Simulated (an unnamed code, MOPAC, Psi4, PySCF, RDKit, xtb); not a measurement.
Noncovalent pair: H2O (SMILES O) (first 3 atoms) with C3H8O (SMILES CC(C)O); geometry from B3LYP-D3(BJ)/def2-TZVP, rigid monomers moved along the line of their centres of mass till H3···O7 is 2.16 Å.
(charge 0, multiplicity 1):
```xyz
15

O     -0.510    -0.250     0.820
H     -0.896     0.489     0.341
H     -0.840    -0.169     1.732
C      1.100    -1.166     4.198
C      0.192     0.006     4.536
C      0.762     1.339     4.092
O     -1.087    -0.130     3.878
H      2.062    -1.063     4.703
H      1.272    -1.213     3.121
H      0.657    -2.112     4.520
H      0.015     0.033     5.618
H      0.070     2.148     4.327
H      0.942     1.332     3.015
H      1.708     1.533     4.600
H     -1.476    -0.975     4.132
```

```tsv
level	interaction energy (kcal/mol)	cost
UFF	3.35	-
GFN-FF	-6.15	-
PM3	-2.05	-
PM6	-4.64	-
HF/STO-3G (no counterpoise)	-3.96	-
HF/6-31G* (no counterpoise)	-6.27	-
PBE/def2-TZVPPD	-5.21	×1
r2SCAN/def2-TZVPPD	-5.78	×2
r2SCAN-D4/def2-TZVPPD	-6.13	×2
B3LYP/3-21G (no counterpoise)	-12.19	-
B3LYP/6-311+G** (no counterpoise)	-5.50	-
B3LYP-D4/def2-TZVPPD	-5.87	×2
PBE0/def2-TZVPPD	-5.21	×2
PBE0-D3(BJ)/def2-TZVPPD	-6.12	×2
M06-2X/6-31G* (no counterpoise)	-8.53	-
wB97X-V/def2-TZVPPD	-6.00	×3
MP2/6-31G*	-5.26	-
MP2/6-31G* (no counterpoise)	-8.40	-
MP2/aug-cc-pVDZ	-5.47	×1
SAPT0/jun-cc-pV(D+d)Z	-5.89	-
```

The rows run from -12.19 (B3LYP/3-21G (no counterpoise)) to 3.35 kcal/mol (UFF). The dispersion term adds -0.35 in r2SCAN-D4, -0.92 in PBE0-D3(BJ). The 4 functionals in def2-TZVPPD without D3 or D4 span 0.80, from wB97X-V to PBE0.

Monomers are frozen at their geometry in the pair; levels with a basis set take the counterpoise correction. Rows marked so take none. RDKit's UFF carries no charges.

Cores are frozen in the correlated methods. Rows in 3-21G, 6-311+G**, 6-31G*, STO-3G carry no dispersion term and start afresh at each structure (6-31G* with six Cartesian d functions). MP2/6-31G* freezes PySCF's default core. The state reached by PM3, PM6 isn't checked.

Codes used: unnamed code; MOPAC for PM3, PM6 (differences of heats of formation); Psi4 for SAPT; PySCF for 3-21G rows, 6-311+G** rows, 6-31G* rows, STO-3G rows, the dispersion terms; RDKit for the force fields; xtb for the GFN methods.

Costs are rough ratios of core time to PBE/def2-TZVPPD (about 11 s over the structures, on one shared machine); a dash marks a level with no comparable run of its own.
